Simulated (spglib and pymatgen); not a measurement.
Space group P-1 (No. 2); a = 6.406 Å, b = 7.607 Å, c = 12.454 Å, α = 78.85°, β = 84.13°, γ = 87.78°

```
atom  site  symmetry       x       y       z
----  ----  --------  ------  ------  ------
K       2i         1  0.4333  0.6076  0.3653
K       2i         1  0.0792  0.5928  0.6165
K       2i         1  0.3160  0.9492  0.1230
K       2i         1  0.3047  0.4878  0.1222
K       2i         1  0.2218  0.2994  0.8747
K       2i         1  0.4099  0.1328  0.3753
Pb      2i         1  0.0869  0.1287  0.6452
Pb      2i         1  0.7589  0.2104  0.1360
O       2i         1  0.3523  0.0515  0.7553
O       2i         1  0.5151  0.2422  0.0264
O       2i         1  0.2542  0.3260  0.5219
O       2i         1  0.6196  0.3831  0.2430
O       2i         1  0.0806  0.6941  0.2580
```

Question: Generate every atomic position in the conventional cell.

Answer: 26 atoms, in fractional coordinates:

```csv
atom,x,y,z
K,0.4333,0.6076,0.3653
K,0.5667,0.3924,0.6347
K,0.0792,0.5928,0.6165
K,0.9208,0.4072,0.3835
K,0.3160,0.9492,0.1230
K,0.6840,0.0508,0.8770
K,0.3047,0.4878,0.1222
K,0.6953,0.5122,0.8778
K,0.2218,0.2994,0.8747
K,0.7782,0.7006,0.1253
K,0.4099,0.1328,0.3753
K,0.5901,0.8672,0.6247
Pb,0.0869,0.1287,0.6452
Pb,0.9131,0.8713,0.3548
Pb,0.2411,0.7896,0.8640
Pb,0.7589,0.2104,0.1360
O,0.3523,0.0515,0.7553
O,0.6477,0.9485,0.2447
O,0.4849,0.7578,0.9736
O,0.5151,0.2422,0.0264
O,0.2542,0.3260,0.5219
O,0.7458,0.6740,0.4781
O,0.3804,0.6169,0.7570
O,0.6196,0.3831,0.2430
O,0.0806,0.6941,0.2580
O,0.9194,0.3059,0.7420
```

Coordinates from mp-505187 of the Materials Project (computed, not measured). Worked out with spglib and pymatgen to 0.01 Å.
